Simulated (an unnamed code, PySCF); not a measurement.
Gas-phase reaction (SMILES): C=CB(O)C=C + O (H2O) → C=CB(O)O [ethenylboronic acid] + C=C (C2H4); water cleaves one B-C bond, a model of a ligand-exchange step.

Geometries: B3LYP-D3(BJ)/def2-TZVP minima from the unnamed code, one conformer each, not searched for the lowest. Cores are frozen in the correlated levels unless marked. Spin-orbit coupling is left out. No relativistic terms. Basis-set limits of correlation are two-point, X^-3; Hartree-Fock from the larger set. Unstable Hartree-Fock reference: C=CB(O)C=C. Thermal terms are rigid-rotor harmonic-oscillator values from B3LYP-D3(BJ) frequencies (unnamed code or PySCF) at 298.15 K and 1 atm. 1 Eh = 627.5095 kcal/mol.

| species | E, CCSD(T)/CBS(cc-pVTZ,cc-pVQZ) (unnamed code) (Eh) | E, wB97M-V/def2-TZVPD (unnamed code) (Eh) | H - E (Eh) |
|---|---|---|---|
| C=CB(O)C=C | -256.39699 | -256.71442 | 0.11248 |
| O (H2O) | -76.37426 | -76.43347 | 0.02495 |
| C=CB(O)O | -254.34143 | -254.62642 | 0.08326 |
| C=C (C2H4) | -78.47456 | -78.56640 | 0.05494 |

### Question
Work out ΔE and ΔH at 298.15 K at the first level, then ΔH at the second.

### Answer

1. ΔE = [(-254.34143) + (-78.47456)] - [(-256.39699) + (-76.37426)] = -0.04474 Eh = -28.1 kcal/mol at CCSD(T)/CBS(cc-pVTZ,cc-pVQZ).
2. The terms H - E add up to 0.00077 Eh, so ΔH = (-0.04474 + (0.00077))×627.5095 = -27.6 kcal/mol.
3. At wB97M-V/def2-TZVPD the same steps give ΔE = -28.2 and ΔH = -27.7 kcal/mol, a shift of -0.1 from the first level.
4. These values are not checked against measurement here, since the tables used lack a sound gas-phase enthalpy of formation for at least one species.
